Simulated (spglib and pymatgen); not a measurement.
```cif
data_Co4Ge8Tm8
_chemical_formula_sum 'Tm8 Co4 Ge8'
_space_group_name_H-M_alt 'C2/m'
_space_group_IT_number 12
_space_group_name_Hall '-C 2y'
_cell_length_a 10.21028
_cell_length_b 4.12674
_cell_length_c 10.00411
_cell_angle_alpha 90.000
_cell_angle_beta 117.307
_cell_angle_gamma 90.000
loop_
_space_group_symop_operation_xyz
  'x, y, z'
  '-x, -y, -z'
  '-x, y, -z'
  'x, -y, z'
  'x+1/2, y+1/2, z'
  '-x+1/2, -y+1/2, -z'
  '-x+1/2, y+1/2, -z'
  'x+1/2, -y+1/2, z'
loop_
_atom_site_label
_atom_site_type_symbol
_atom_site_symmetry_multiplicity
_atom_site_Wyckoff_symbol
_atom_site_fract_x
_atom_site_fract_y
_atom_site_fract_z
_atom_site_occupancy
Tm1 Tm 4 i 0.18918 0.00000 0.11662 1
Tm2 Tm 4 i 0.00788 0.00000 0.33392 1
Co1 Co 4 i 0.27335 0.00000 0.65778 1
Ge1 Ge 4 i 0.48476 0.00000 0.12149 1
Ge2 Ge 4 i 0.34312 0.00000 0.43910 1
```

Task: List the strongest reflections for neutron radiation (λ = 1.5401 Å).

Result: Simulated powder pattern, neutron, λ = 1.5401 Å (kinematic, ideal powder, no thermal factors, coherent scattering alone; the 30 strongest lines at most, above 1 %, up to 2θ = 90°):

```csv
2θ (°),I/Imax (%),hkl
27.45,20,(111)
34.01,22,(112)
34.07,13,(202)
34.29,62,(-3 1 1)
34.78,97,(-1 1 3)
35.18,40,(-4 0 2)
38.09,31,(-3 1 3)
40.55,25,(004)
41.82,100,(311)+(-4 0 4)
43.74,13,(-3 1 4)
43.83,60,(020)
45.41,13,(-2 0 5)
57.03,11,(313)
57.40,34,(-4 2 2)
61.23,45,(024)+(600)
62.18,26,(-4 2 4)
64.94,14,(-2 2 5)
68.12,53,(-7 1 3)
71.59,11,(224)
72.86,26,(116)
74.04,13,(-1 1 7)
74.07,13,(-4 2 6)
74.39,18,(-3 3 1)
74.68,28,(-1 3 3)
78.30,27,(620)
79.16,28,(331)
80.56,34,(-3 1 8)
81.37,20,(-7 1 7)
82.85,12,(405)
83.40,14,(711)
```

Structure: Materials Project mp-1079667, relaxed with DFT. Analysis: spglib and pymatgen, 0.01 Å.
